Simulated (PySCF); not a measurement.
PySCF input file for BeGe2H6, SMILES [GeH3][Be][GeH3], TDDFT-B3LYP/def2-SVPD. Geometry optimised at PBE-D3(BJ)/def2-SVP. The structure was generated by enumeration; whether it is a known compound was not checked.

```python
import numpy as np
from pyscf import gto, scf, dft, tdscf

mol = gto.M(
    atom='''
    Be    0.00000000   -0.00000000   -0.00000000
    Ge    0.00000000   -0.00000000   -2.20896321
    H     1.43336537   -0.03728306   -2.81664850
    H    -0.74897077   -1.22268930   -2.81664850
    H    -0.68439461    1.25997237   -2.81664850
    Ge    0.00000000    0.00000000    2.20896321
    H     1.43336537    0.03728306    2.81664851
    H    -0.74897077    1.22268930    2.81664850
    H    -0.68439461   -1.25997236    2.81664851
    ''',
    basis='def2-SVPD',
    charge=0,
    spin=0,
    symmetry=True,
    max_memory=1600,
    verbose=4,
)
mf = dft.RKS(mol, xc='b3lyp').density_fit(auxbasis='def2-universal-jkfit')
mf.grids.level = 3
mf.conv_tol = 1e-9
mf.max_cycle = 100
mf.kernel()
mf.grids = dft.Grids(mol).set(level=1).build(with_non0tab=True)  # coarser grid for the response kernel
td = tdscf.TDDFT(mf)
td.singlet = True
td.nstates = 10
td.conv_tol = 1e-4
td.positive_eig_threshold = 1e-6
td.kernel(x0=td.get_init_guess(mf, 15))
td.analyze()
tt = tdscf.TDA(mf)
tt.singlet = False
tt.nstates = 4
tt.conv_tol = 1e-4
tt.positive_eig_threshold = 1e-6
tt.kernel(x0=tt.get_init_guess(mf, 9))
tt.analyze(verbose=3)
```

It prints:

```
PySCF version 2.14.0

[INPUT] verbose = 4
[INPUT] num. atoms = 9
[INPUT] num. electrons = 74
[INPUT] charge = 0
[INPUT] spin (= nelec alpha-beta = 2S) = 0
[INPUT] symmetry True subgroup None
[INPUT] Mole.unit = angstrom
[INPUT] Symbol           X                Y                Z      unit          X                Y                Z       unit  Magmom
[INPUT]  1 Be     0.000000000000   0.000000000000   0.000000000000 AA    0.000000000000   0.000000000000   0.000000000000 Bohr   0.0
[INPUT]  2 Ge     0.000000000000   0.000000000000  -2.208963210000 AA    0.000000000000   0.000000000000  -4.174335486140 Bohr   0.0
[INPUT]  3 H      1.433365370000  -0.037283060000  -2.816648500000 AA    2.708667985736  -0.070454772486  -5.322694254167 Bohr   0.0
[INPUT]  4 H     -0.748970770000  -1.222689300000  -2.816648500000 AA   -1.415349630605  -2.310547912436  -5.322694254167 Bohr   0.0
[INPUT]  5 H     -0.684394610000   1.259972370000  -2.816648500000 AA   -1.293318374029   2.381002703819  -5.322694254167 Bohr   0.0
[INPUT]  6 Ge     0.000000000000   0.000000000000   2.208963210000 AA    0.000000000000   0.000000000000   4.174335486140 Bohr   0.0
[INPUT]  7 H      1.433365370000   0.037283060000   2.816648510000 AA    2.708667985736   0.070454772486   5.322694273064 Bohr   0.0
[INPUT]  8 H     -0.748970770000   1.222689300000   2.816648500000 AA   -1.415349630605   2.310547912436   5.322694254167 Bohr   0.0
[INPUT]  9 H     -0.684394610000  -1.259972360000   2.816648510000 AA   -1.293318374029  -2.381002684922   5.322694273064 Bohr   0.0

nuclear repulsion = 274.758836873438
point group symmetry = D3, use subgroup C2
symmetry origin: [-5.10736789e-10  2.55368399e-10  5.10736786e-10]
symmetry axis x: [9.42782184e-11 1.00000000e+00 1.14195085e-10]
symmetry axis y: [ 2.11739676e-11 -1.14195085e-10  1.00000000e+00]
symmetry axis z: [ 1.00000000e+00 -9.42782184e-11 -2.11739676e-11]
num. orbitals of irrep A = 68
num. orbitals of irrep B = 68
number of shells = 58
number of NR pGTOs = 242
number of NR cGTOs = 136
basis = def2-SVPD
ecp = {}


[settings echo left out]
init E= -4170.5524842514
HOMO (B) = -0.267913241368624  LUMO (A) = -0.0920900247740208  gap/eV = 4.78439
cycle= 1 E= -4171.87735740238  delta_E= -1.32  |g|= 0.511  |ddm|= 3.17
HOMO (B) = -0.284110710978295  LUMO (A) = -0.0887291253852234  gap/eV = 5.31660
cycle= 2 E= -4171.87620812218  delta_E= 0.00115  |g|= 0.534  |ddm|= 0.865
HOMO (B) = -0.267517644643458  LUMO (A) = -0.0740609217125834  gap/eV = 5.26423
cycle= 3 E= -4171.90273907882  delta_E= -0.0265  |g|= 0.023  |ddm|= 0.551
HOMO (B) = -0.272258665653442  LUMO (A) = -0.075581289438611  gap/eV = 5.35186
cycle= 4 E= -4171.90287631  delta_E= -0.000137  |g|= 0.00628  |ddm|= 0.0647
HOMO (B) = -0.272297499541423  LUMO (A) = -0.0760510554892515  gap/eV = 5.34014
cycle= 5 E= -4171.90288942474  delta_E= -1.31e-05  |g|= 0.00125  |ddm|= 0.015
HOMO (B) = -0.271983438887913  LUMO (A) = -0.0757008450485452  gap/eV = 5.34112
cycle= 6 E= -4171.90289020464  delta_E= -7.8e-07  |g|= 0.000258  |ddm|= 0.00346
HOMO (B) = -0.272013208244958  LUMO (A) = -0.075732479788686  gap/eV = 5.34107
cycle= 7 E= -4171.90289023896  delta_E= -3.43e-08  |g|= 1.45e-05  |ddm|= 0.000525
HOMO (B) = -0.272010721769902  LUMO (A) = -0.0757301584445789  gap/eV = 5.34107
cycle= 8 E= -4171.90289023902  delta_E= -6.37e-11  |g|= 1.55e-06  |ddm|= 5.29e-05
HOMO (B) = -0.272011438733112  LUMO (A) = -0.0757308511644901  gap/eV = 5.34107
Extra cycle  E= -4171.90289023902  delta_E=    0  |g|= 8.02e-07  |ddm|= 1.24e-05
converged SCF energy = -4171.90289023902
tot grids = 34752
Overwritten attributes  positive_eig_threshold  of <class 'pyscf.tdscf.rks.TDDFT'>


******** <class 'pyscf.tdscf.rks.TDDFT'> for <class 'pyscf.df.df_jk.DFSymAdaptedRKS'> ********
nstates = 10 singlet
deg_eia_thresh = 1.000e-03
wfnsym = None
conv_tol = 0.0001
eigh lindep = 1e-12
eigh level_shift = 0
eigh max_cycle = 100


Excitation energies (eV)
[4.22429563 4.22432465 6.06768168 6.06772201 6.10467369 6.14120799
 6.17720808 6.22558089 6.22559031 6.3183557 ]

** Singlet excitation energies and oscillator strengths **
Excited State   1:    B      4.22430 eV    293.50 nm  f=0.0000
      37 -> 38        0.70377
Excited State   2:    A      4.22432 eV    293.50 nm  f=0.0000
      37 -> 39       -0.70377
Excited State   3:    A      6.06768 eV    204.34 nm  f=0.0598
      32 -> 39        0.15855
      33 -> 38       -0.15857
      36 -> 38       -0.66195
Excited State   4:    B      6.06772 eV    204.33 nm  f=0.0598
      32 -> 38        0.15857
      33 -> 39        0.15856
      36 -> 39       -0.66195
Excited State   5:    A      6.10467 eV    203.10 nm  f=0.0000
      34 -> 38        0.49901
      35 -> 39       -0.49898
Excited State   6:    B      6.14121 eV    201.89 nm  f=0.1915
      34 -> 39        0.19606
      35 -> 38        0.19606
      37 -> 40       -0.64667
Excited State   7:    B      6.17721 eV    200.71 nm  f=0.0000
      32 -> 38       -0.49892
      33 -> 39        0.49890
Excited State   8:    A      6.22558 eV    199.15 nm  f=0.0002
      34 -> 38        0.49609
      35 -> 39        0.49612
Excited State   9:    B      6.22559 eV    199.15 nm  f=0.0002
      34 -> 39       -0.49613
      35 -> 38        0.49608
Excited State  10:    B      6.31836 eV    196.23 nm  f=0.0366
      32 -> 38        0.46996
      33 -> 39        0.46998
      36 -> 39        0.20803

** Transition electric dipole moments (AU) **
state          X           Y           Z        Dip. S.      Osc.
  1         0.0000     -0.0000     -0.0000      0.0000      0.0000
  2        -0.0000     -0.0000      0.0000      0.0000      0.0000
  3         0.6345      0.0000      0.0000      0.4026      0.0598
  4         0.0000      0.6345      0.0000      0.4026      0.0598
  5         0.0000     -0.0000      0.0000      0.0000      0.0000
  6         0.0000     -0.0000      1.1282      1.2728      0.1915
  7        -0.0000      0.0000      0.0041      0.0000      0.0000
  8        -0.0365      0.0000     -0.0000      0.0013      0.0002
  9         0.0000     -0.0365      0.0001      0.0013      0.0002
 10        -0.0000     -0.4861      0.0000      0.2363      0.0366

** Transition velocity dipole moments (imaginary part, AU) **
state          X           Y           Z        Dip. S.      Osc.
  1         0.0000     -0.0000     -0.0000      0.0000      0.0000
  2        -0.0000     -0.0000     -0.0000      0.0000      0.0000
  3         0.1449      0.0000      0.0000      0.0210      0.0628
  4         0.0000      0.1449      0.0000      0.0210      0.0628
  5         0.0000     -0.0000     -0.0000      0.0000      0.0000
  6        -0.0000     -0.0000      0.2572      0.0662      0.1955
  7         0.0000      0.0000      0.0009      0.0000      0.0000
  8        -0.0085     -0.0000      0.0000      0.0001      0.0002
  9        -0.0000     -0.0085      0.0000      0.0001      0.0002
 10        -0.0000     -0.1144      0.0000      0.0131      0.0376

** Transition magnetic dipole moments (imaginary part, AU) **
state          X           Y           Z
  1         0.0000     -1.0794     -0.0000
  2        -1.0794      0.0000      0.0000
  3         0.0019      0.0000     -0.0000
  4        -0.0000      0.0018     -0.0000
  5         0.0000     -0.0000     -0.0000
  6        -0.0000     -0.0000     -0.0020
  7        -0.0000     -0.0000      0.6092
  8         0.1587     -0.0000      0.0000
  9         0.0000      0.1587      0.0000
 10         0.0000     -0.0074      0.0000
Overwritten attributes  positive_eig_threshold  of <class 'pyscf.tdscf.rks.TDA'>


******** <class 'pyscf.tdscf.rks.TDA'> for <class 'pyscf.df.df_jk.DFSymAdaptedRKS'> ********
nstates = 4 triplet
deg_eia_thresh = 1.000e-03
wfnsym = None
conv_tol = 0.0001
eigh lindep = 1e-12
eigh level_shift = 0
eigh max_cycle = 100


Excitation energies (eV)
[3.68960457 3.68963004 4.70832467 4.70836918]

** Triplet excitation energies and oscillator strengths **
Excited State   1:    B      3.68960 eV    336.04 nm  f=0.0000
Excited State   2:    A      3.68963 eV    336.03 nm  f=0.0000
Excited State   3:    A      4.70832 eV    263.33 nm  f=0.0000
Excited State   4:    B      4.70837 eV    263.33 nm  f=0.0000
```

Self-consistency was reached.

Cost: very roughly 3 core-minutes.
